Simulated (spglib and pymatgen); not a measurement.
NaYb3GeS7: one structure

```
CELL_PARAMETERS angstrom
      9.89724     0.00000     0.00000
     -4.94862     8.57126     0.00000
      0.00000     0.00000     6.02314
ATOMIC_POSITIONS crystal
  Na 0.00000 0.00000 0.97066
  Na 0.00000 0.00000 0.47066
  Yb 0.14404 0.36922 0.25918
  Yb 0.77482 0.14404 0.75918
  Yb 0.63078 0.77482 0.25918
  Yb 0.85596 0.63078 0.75918
  Yb 0.22518 0.85596 0.25918
  Yb 0.36922 0.22518 0.75918
  Ge 0.33333 0.66667 0.81284
  Ge 0.66667 0.33333 0.31284
  S  0.33333 0.66667 0.44697
  S  0.66667 0.33333 0.94697
  S  0.83684 0.10265 0.22361
  S  0.73419 0.83684 0.72361
  S  0.89735 0.73419 0.22361
  S  0.16316 0.89735 0.72361
  S  0.26581 0.16316 0.22361
  S  0.10265 0.26581 0.72361
  S  0.47176 0.90321 0.96175
  S  0.56855 0.47176 0.46175
  S  0.09679 0.56855 0.96175
  S  0.52824 0.09679 0.46175
  S  0.43145 0.52824 0.96175
  S  0.90321 0.43145 0.46175
```

Write the same structure as an XYZ file.


```xyz
24
Lattice="9.8972 0.0000 0.0000 -4.9486 8.5713 0.0000 0.0000 0.0000 6.0231" Properties=species:S:1:pos:R:3 pbc="T T T"
Na     0.0000     0.0000     5.8464
Na     0.0000     0.0000     2.8349
Yb    -0.4015     3.1647     1.5611
Yb     6.9558     1.2346     4.5726
Yb     2.4087     6.6412     1.5611
Yb     5.3502     5.4066     4.5726
Yb    -2.0072     7.3367     1.5611
Yb     2.5399     1.9301     4.5726
Ge     0.0000     5.7142     4.8958
Ge     4.9486     2.8571     1.8843
S      0.0000     5.7142     2.6922
S      4.9486     2.8571     5.7037
S      7.7744     0.8798     1.3468
S      3.1253     7.1728     4.3584
S      5.2481     6.2929     1.3468
S     -2.8258     7.6914     4.3584
S      1.8234     1.3985     1.3468
S     -0.2994     2.2783     4.3584
S      0.1995     7.7416     5.7928
S      3.2925     4.0436     2.7812
S     -1.8556     4.8732     5.7928
S      4.7491     0.8296     2.7812
S      1.6561     4.5277     5.7928
S      6.8042     3.6981     2.7812
```

Coordinates from mp-1190483 of the Materials Project (computed, not measured). Worked out with spglib and pymatgen to 0.01 Å.
